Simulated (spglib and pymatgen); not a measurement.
```cif
data_Ba2Cd4Ge4
_chemical_formula_sum 'Ba2 Cd4 Ge4'
_space_group_name_H-M_alt 'I4/mmm'
_space_group_IT_number 139
_space_group_name_Hall '-I 4 2'
_cell_length_a 4.73885
_cell_length_b 4.73885
_cell_length_c 11.27043
_cell_angle_alpha 90.000
_cell_angle_beta 90.000
_cell_angle_gamma 90.000
loop_
_atom_site_label
_atom_site_type_symbol
_atom_site_symmetry_multiplicity
_atom_site_Wyckoff_symbol
_atom_site_fract_x
_atom_site_fract_y
_atom_site_fract_z
_atom_site_occupancy
Ba1 Ba 2 a 0.00000 0.00000 0.00000 1
Cd1 Cd 4 d 0.00000 0.50000 0.25000 1
Ge1 Ge 4 e 0.00000 0.00000 0.38645 1
```

### Question
Compute the powder pattern for Cu Kα1 radiation (λ = 1.54056 Å).

### Answer
Simulated powder pattern, Cu Kα1, λ = 1.54056 Å (kinematic, ideal powder, no thermal factors, no anomalous dispersion; the 30 strongest lines at most, above 1 %, up to 2θ = 90°):

| 2θ (°) | I/Imax (%) | hkl |
|---|---|---|
| 15.71 | 5.2 | (002) |
| 26.58 | 1.4 | (110) |
| 30.34 | 33 | (103) |
| 31.02 | 100 | (112) |
| 31.73 | 7.6 | (004) |
| 37.94 | 52 | (200) |
| 41.30 | 1.8 | (202) |
| 41.85 | 17 | (114) |
| 44.47 | 18 | (105) |
| 48.42 | 1.2 | (006) |
| 49.33 | 17 | (213) |
| 50.27 | 8.0 | (204) |
| 54.74 | 17 | (220) |
| 56.08 | 11 | (116) |
| 59.85 | 15 | (215) |
| 63.11 | 2.1 | (206) |
| 63.87 | 3.8 | (303) |
| 64.27 | 23 | (312) |
| 64.67 | 3.6 | (224) |
| 66.29 | 4.3 | (008) |
| 71.21 | 6.7 | (314) |
| 73.09 | 4.1 | (305) |
| 76.76 | 4.5 | (323) |
| 79.00 | 11 | (208) |
| 81.11 | 5.4 | (400) |
| 82.23 | 7.1 | (316) |
| 85.44 | 5.4 | (325) |
| 88.99 | 3.2 | (413) |
| 89.34 | 4.9 | (332) |
| 89.71 | 1.6 | (404) |

Coordinates from mp-1069712 of the Materials Project (computed, not measured). Worked out with spglib and pymatgen to 0.01 Å.
